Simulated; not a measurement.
Input and output of a relaxation of the atoms for Tl (P-3m1, 2 atoms in the cell).

Level of theory: PBE (plane waves, PAW).

The change in words: one atom moved by 0.15 angstrom; relax: default → atoms; relax.f_tol: default → 0.002 eV/Å. Reference geometry:
```
CELL_PARAMETERS angstrom
      1.72481    -2.98746     0.00000
      1.72481     2.98746     0.00000
      0.00000     0.00000     5.50344
ATOMIC_POSITIONS crystal
  Tl 0.33333 0.66667 0.25000
  Tl 0.66667 0.33333 0.75000
```

Reference input (self-consistent single point, DFT, PBE, plane waves, default PAW files): basis.ecutwfc = 420 eV; kpoints.mp_grid.grid = 11 11 6; hamiltonian.xc = pbe; hamiltonian.pseudopotentials = {kind: paw} (the program's default PAW files); scf.occupations.method = gaussian; scf.occupations.width = 0.1 eV. This run's input differs from it in these lines:

```diff
@@ -7,3 +7,3 @@
   atoms:
-    - { symbol: Tl, position: [0.333333, 0.666667, 0.250000] }
+    - { symbol: Tl, position: [0.333333, 0.666667, 0.277256] }
     - { symbol: Tl, position: [0.666667, 0.333333, 0.750000] }
@@ -18,2 +18,4 @@
   occupations: { method: gaussian, width: 0.1 }
+relax:
+  f_tol: 0.002
 output:
```

Output (repeated stretches shortened):

```
   [... SCF lines of the steps left out ...]
relax step   1: F+E_penalty+E_count = -22888.21651364 eV  Δ(F+E_penalty+E_count) = +0.000e0 eV  max|allowed force component| = 4.792e-1 eV/Å  Δτ_max = 0.0000 Å  (6 SCF iters, dr2 threshold 1.00e-7 eV, accepted)
relax step   2: F+E_penalty+E_count = -22888.25007544 eV  Δ(F+E_penalty+E_count) = -3.356e-2 eV  max|allowed force component| = 7.296e-2 eV/Å  Δτ_max = 0.0880 Å  (4 SCF iters, dr2 threshold 1.44e-5 eV, accepted)
relax step   3: F+E_penalty+E_count = -22888.25102331 eV  Δ(F+E_penalty+E_count) = -9.479e-4 eV  max|allowed force component| = 8.906e-4 eV/Å  Δτ_max = 0.0128 Å  (4 SCF iters, dr2 threshold 3.33e-7 eV, accepted)
relax step   4: F+E_penalty+E_count = -22888.25102341 eV  Δ(F+E_penalty+E_count) = -9.369e-8 eV  max|allowed force component| = 8.435e-4 eV/Å  Δτ_max = 0.0000 Å  (3 SCF iters, accepted)
the relaxation is at rest under the 12 symmetry operations that the run kept from its start: a minimum is not shown …
Stability not checked: this state was not tested for a lower state beside it, because too few of the mixer's solves of this state at the end of the SCF gave a …
Free energy (F): -22888.251023 eV
Internal energy: -22888.244196 eV  (E = F + TS)
E sigma→0 (E₀):  -22888.247610 eV
Entropy (-TS):   -0.006827 eV (-3.413 meV/atom)
Fermi energy:    10.506967 eV
--- Forces (eV/Å), atoms counted from 1 ---
  atom   1  Tl    -0.00000000    -0.00000000     0.00084355
   [... lines left out ...]
--- Relaxed structure (4 steps of the walk, 4 accepted, 0 SCFs on fresh bases) ---
  F+E_penalty+E_count = -22888.25102341 eV   max|allowed force component| = 8.435e-4 eV/Å
  atoms:
    - { symbol: Tl, position: [0.33333333333333326, 0.6666666666666666, 0.2636004943798898] }
    - { symbol: Tl, position: [0.6666666666666666, 0.33333333333333326, 0.7636555056201101] }
```

The run converged. 

Summary of the result:
- Free energy E − TS (on the zero of these files): -22888.2510 eV
- Fermi level (on the code's own zero): 10.51 eV
- Pressure: 3.54 GPa
- Relaxation steps: 4

The starting cell has typed, rounded lattice constants, without a prior relaxation at this level. Its lattice was rescaled by up to half a per cent. For this run, on top of that: one atom moved by 0.15 angstrom. The relaxation keeps the symmetry of its start, so its end need not be a minimum. The program's pressure includes its estimate of the finite-basis (Pulay) stress.

Keys are those of the program.
